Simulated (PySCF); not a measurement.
C₄H₅BO₂, SMILES O=C1B(C=C)OC1. Coordinates come from a PBE-D3(BJ)/def2-SVP optimisation. The structure was generated by enumeration, and PubChem lists no compound with its InChIKey, so it may never have been made. The values are those of a single conformer.

Problem. Give the equilibrium geometry at PBE-D3(BJ)/def2-SVP (PySCF confirms it by a frequency run) as bond lengths and angles, and its point group. (The exact figures need the calculation; the answer reports its results.)

Solution. One answer among several that fit: point group Cs.
Atoms: C1 C2 B3 O4 C5 C6 O7 H8 H9 H10 H11 H12. Bond lengths (Å): C1–C2 1.355, C1–H8 1.104, C1–H9 1.104, C2–B3 1.536, C2–H10 1.105, B3–O4 1.383, B3–C6 1.632, O4–C5 1.469, C5–C6 1.563, C5–H11 1.111, C5–H12 1.111, C6–O7 1.210. Angles (°): C2–C1–H8 120.8, C2–C1–H9 122.8, H8–C1–H9 116.5, C1–C2–B3 119.1, C1–C2–H10 119.2, B3–C2–H10 121.7, C2–B3–O4 129.6, C2–B3–C6 139.7, O4–B3–C6 90.7, B3–O4–C5 95.9, O4–C5–C6 90.4, O4–C5–H11 111.5, O4–C5–H12 111.5, C6–C5–H11 116.1, C6–C5–H12 116.1, H11–C5–H12 109.9, B3–C6–C5 83.0, B3–C6–O7 144.6, C5–C6–O7 132.3.
